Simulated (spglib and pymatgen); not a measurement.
Simulated powder pattern, Cu Kα, λ = 1.54184 Å (kinematic, ideal powder, no thermal factors, no anomalous dispersion; the 14 strongest lines at most, above 1 %, up to 2θ = 90°):

```
2θ (°)  I/Imax (%)
------  ----------
13.74           22
22.54          100
26.49           13
27.69           36
32.08           70
39.56           47
46.01           49
51.82           22
54.55           13
57.19           16
62.26           25
76.33           21
85.20           16
89.58           15
```

### Question
Pick the candidate that matches the pattern.
A. Cs2NaLaCl6, Fm-3m (No. 225), a = b = c = 11.1591 Å, α = β = γ = 90.00°
B. Cs2NaYCl6, Fm-3m (No. 225), a = b = c = 10.9136 Å, α = β = γ = 90.00°
C. Cs2NaScCl6, Fm-3m (No. 225), a = b = c = 10.6649 Å, α = β = γ = 90.00°
D. Cs2NaTlCl6, Fm-3m (No. 225), a = b = c = 10.8803 Å, α = β = γ = 90.00°

### Answer
A, Cs2NaLaCl6, Fm-3m (No. 225), a = b = c = 11.1591 Å, α = β = γ = 90.00°

Other candidates: Cs2NaScCl6, DFT-relaxed, Materials Project mp-1111433; Cs2NaTlCl6, DFT-relaxed, Materials Project mp-1112527; Cs2NaYCl6, DFT-relaxed, Materials Project mp-23120.

Coordinates from mp-1080017 of the Materials Project (computed, not measured). Analysis: spglib and pymatgen, 0.01 Å.
